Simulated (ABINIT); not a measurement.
A self-consistent single point of Hf2Al3Au (P1, 6 atoms in the cell) with ABINIT

Level of theory: PBEsol, norm-conserving pseudopotentials (PseudoDojo nc-sr-04 PBEsol standard) (plane waves; ABINIT).

This input was run:

```
# Hf2Al3Au, PseudoDojo nc-sr-04 PBEsol standard
pp_dirpath "./"
pseudos "Hf.upf, Al.upf, Au.upf"
acell 9.8834082300 9.8834082300 9.8834085979
rprim
         0.5061342912    0.2922166843    0.8114416114
        -0.5061342912    0.2922166843    0.8114416114
         0.0000000000   -0.5844335380    0.8114415812
natom 6
ntypat 3
znucl 72 13 79
typat 1 1 2 2 2 3
xred
         0.3687350000    0.3888220000    0.3678050000
         0.6197240000    0.6177660000    0.6343160000
         0.4664030000    0.0153390000    0.0074290000
         0.0121160000    0.4908670000    0.0019210000
         0.0204420000    0.9736620000    0.5179600000
         0.0125800000    0.0135440000    0.9705690000
ecut 76 Ry
occopt 7
tsmear 0.00734986
nband 34
kptopt 1
ngkpt 4 4 4
nshiftk 1
shiftk 0 0 0
nstep 80
tolvrs 1.0e-12
prtwf 0
prtden 0
enunit 2
```

The program printed (abridged):

```
 Symmetries : space group P1 (#  1); Bravais aP (primitive triclinic)

 -outvars: echo values of preprocessed input variables --------
            acell      9.8834082300E+00  9.8834082300E+00  9.8834085979E+00 Bohr
             ecut      3.80000000E+01 Hartree
           enunit           2
              ixc     -116133
         kptrlatt        4    0    0      0    4    0      0    0    4
          kptrlen      3.95336329E+01
            natom           6
            nband          34
            ngfft          60      60      60
             nkpt          36
            nstep          80
             nsym           1
           ntypat           3
           occopt           7
            rprim      5.0613429120E-01  2.9221668430E-01  8.1144161140E-01
                      -5.0613429120E-01  2.9221668430E-01  8.1144161140E-01
                       0.0000000000E+00 -5.8443353800E-01  8.1144158120E-01
          spgroup           1
           tolvrs      1.00000000E-12
           tsmear      7.34986000E-03 Hartree
            typat      1  1  2  2  2  3
             xred      3.6873500000E-01  3.8882200000E-01  3.6780500000E-01
                       6.1972400000E-01  6.1776600000E-01  6.3431600000E-01
                       4.6640300000E-01  1.5339000000E-02  7.4290000000E-03
                       1.2116000000E-02  4.9086700000E-01  1.9210000000E-03
                       2.0442000000E-02  9.7366200000E-01  5.1796000000E-01
                       1.2580000000E-02  1.3544000000E-02  9.7056900000E-01
            znucl       72.00000   13.00000   79.00000

== DATASET  1 ==================================================================

 Real(R)+Recip(G) space primitive vectors, cartesian coordinates (Bohr,Bohr^-1):
 R(1)=  5.0023318  2.8880968  8.0198087  G(1)=  0.0999534  0.0577081  0.0415638
 R(2)= -5.0023318  2.8880968  8.0198087  G(2)= -0.0999534  0.0577081  0.0415638
 R(3)=  0.0000000 -5.7761955  8.0198087  G(3)=  0.0000000 -0.1154162  0.0415637
 Unit cell volume ucvol=  6.9518372E+02 bohr^3
 Angles (23,13,12)=  6.08133513E+01  6.08133513E+01  6.08133562E+01 degrees

 getcut: wavevector=  0.0000  0.0000  0.0000  ngfft=  60  60  60
         ecut(hartree)=     38.000   => boxcut(ratio)=   2.18803

12 -116133 3 -1 1656                          pspcod,pspxc,lmax,lloc,mmax
     nproj     2     2     2     2

12 -116133 2 -1 1876                          pspcod,pspxc,lmax,lloc,mmax
     nproj     2     2     2     0

12 -116133 3 -1 1340                          pspcod,pspxc,lmax,lloc,mmax
     nproj     2     2     2     1

   4.06934135E+03                                ecore*ucvol(ha*bohr**3)

_setup2: Arith. and geom. avg. npw (full set) are    7778.047    7778.038

--- !BeginCycle
solver: {iscf: 7, nstep: 80, nline: 4, wfoptalg: 0, }
tolerances: {tolvrs: 1.00E-12, }
...

     iter   Etot(hartree)      deltaE(h)  residm     vres2
 ETOT  1  -266.31877828636    -2.663E+02 7.540E-02 6.684E+03
 ETOT  2  -266.35592403625    -3.715E-02 2.391E-02 1.009E+04
 ETOT  3  -267.19778665812    -8.419E-01 1.992E-02 6.556E+02
 ETOT  4  -267.24716247994    -4.938E-02 8.457E-03 7.265E+01
 ETOT  5  -267.25291514660    -5.753E-03 3.400E-03 4.154E+00
 ETOT  6  -267.25324393761    -3.288E-04 1.903E-03 6.151E-03
   [... 3 lines left out ...]
 ETOT 10  -267.25324456827    -1.558E-10 1.192E-03 2.431E-07
 ETOT 11  -267.25324456829    -1.836E-11 9.915E-04 1.361E-09
 ETOT 12  -267.25324456829     0.000E+00 9.006E-04 3.559E-11
 ETOT 13  -267.25324456829    -9.095E-13 6.380E-04 2.548E-12
 ETOT 14  -267.25324456828     5.912E-12 5.215E-04 1.035E-14

 At SCF step   14       vres2   =  1.04E-14 < tolvrs=  1.00E-12 =>converged.

 Cartesian components of stress tensor (hartree/bohr^3)
  sigma(1 1)= -5.11622393E-05  sigma(3 2)=  1.68513579E-05
  sigma(2 2)= -8.58854321E-06  sigma(3 1)= -6.40129128E-06
  sigma(3 3)= -4.02889369E-05  sigma(2 1)=  8.27202178E-06

 ----iterations are completed or convergence reached----

 reduced coordinates (array xred) for    6 atoms
       0.368735000000      0.388822000000      0.367805000000
       0.619724000000      0.617766000000      0.634316000000
       0.466403000000      0.015339000000      0.007429000000
       0.012116000000      0.490867000000      0.001921000000
       0.020442000000      0.973662000000      0.517960000000
       0.012580000000      0.013544000000      0.970569000000
 cartesian forces (eV/Angstrom) at end:
    1      0.49430219917381    -0.12252462615051     0.10993572332415
    2      0.06401134064229     0.60636718965010    -0.00618717246124
    3      2.08080404904373     0.83635121710906     0.79628361988845
    4     -1.22401167210875    -0.44095417722380     0.09371048711326
    5     -0.96929579742737     0.47177159661486    -0.96135467888594
    6     -0.44581011932371    -1.35101119999971    -0.03238797897868
 frms,max,avg= 8.2054540E-01 2.0808040E+00   1.672E-08  9.931E-08 -3.486E-08 e/A
 length scales=  9.883408230000  9.883408230000  9.883408597900 bohr
              =  5.230074378507  5.230074378507  5.230074573191 angstroms
 Fermi (or HOMO) energy (hartree) =   0.38281   Average Vxc (hartree)=  -0.42838
 Eigenvalues (hartree) for nkpt=  36  k points:
 kpt#   1, nband= 34, wtk=  0.01563, kpt=  0.0000  0.0000  0.0000 (reduced coord)
  -3.55025   -1.88918   -1.88769   -1.76364   -1.75780   -1.75752   -0.74027   -0.73913
  -0.73842   -0.73402   -0.73221   -0.73031    0.00114    0.14556    0.14673    0.15678
   0.18473    0.18519    0.24964    0.28097    0.28171    0.29022    0.29630    0.31045
   0.31685    0.33716    0.33998    0.43690    0.48394    0.49827    0.50338    0.51999
   0.52240    0.54289
      occupation numbers for kpt#   1
   2.00000    2.00000    2.00000    2.00000    2.00000    2.00000    2.00000    2.00000
   2.00000    2.00000    2.00000    2.00000    2.00000    2.00000    2.00000    2.00000
   2.00000    2.00000    2.00000    2.00000    2.00000    2.00000    2.00000    2.00000
   2.00000    2.00000    2.00000    0.00000    0.00000    0.00000    0.00000    0.00000
   0.00000    0.00000
 prteigrs : prtvol=0 or 1, do not print more k-points.

 Fermi (or HOMO) energy (eV) =  10.41680   Average Vxc (eV)= -11.65690
 Eigenvalues (   eV  ) for nkpt=  36  k points:
 kpt#   1, nband= 34, wtk=  0.01563, kpt=  0.0000  0.0000  0.0000 (reduced coord)
 -96.60728  -51.40716  -51.36668  -47.99105  -47.83218  -47.82455  -20.14386  -20.11263
 -20.09333  -19.97363  -19.92437  -19.87280    0.03101    3.96091    3.99268    4.26627
   5.02678    5.03927    6.79302    7.64546    7.66576    7.89730    8.06262    8.44776
   8.62190    9.17463    9.25141   11.88873   13.16856   13.55848   13.69763   14.14966
  14.21510   14.77266
 prteigrs : prtvol=0 or 1, do not print more k-points.

--- !EnergyTerms
comment             : Components of total free energy in Hartree
kinetic             :  7.39388125410416E+01
hartree             :  6.24876817445443E+01
xc                  : -5.67911708170794E+01
Ewald energy        : -1.66396163784987E+02
psp_core            :  5.85362002626373E+00
local_psp           : -1.95292493326320E+02
non_local_psp       :  8.94908519324138E+00
internal            : -2.67250628423295E+02
'-kT*entropy'       : -2.61614498657916E-03
total_energy        : -2.67253244568282E+02
total_energy_eV     : -7.27233062577797E+03
band_energy         : -2.76905130366273E+01
...

-Cartesian components of stress tensor (GPa)         [Pressure=  9.8109E-01 GPa]
- sigma(1 1)= -1.50524479E+00  sigma(3 2)=  4.95783984E-01
- sigma(2 2)= -2.52683622E-01  sigma(3 1)= -1.88332460E-01
- sigma(3 3)= -1.18534125E+00  sigma(2 1)=  2.43371242E-01

 Calculation completed.
```

The run converged in 14 iterations.

The starting cell comes from a database of computed structures (which also holds hypothetical and non-ambient phases and stackings), without a prior relaxation at this level. Its atoms were displaced at random from the sites of space group no. 166. Forces in this geometry exceed 1 eV/Å.

Cost on one core of a shared machine: roughly 7 min.
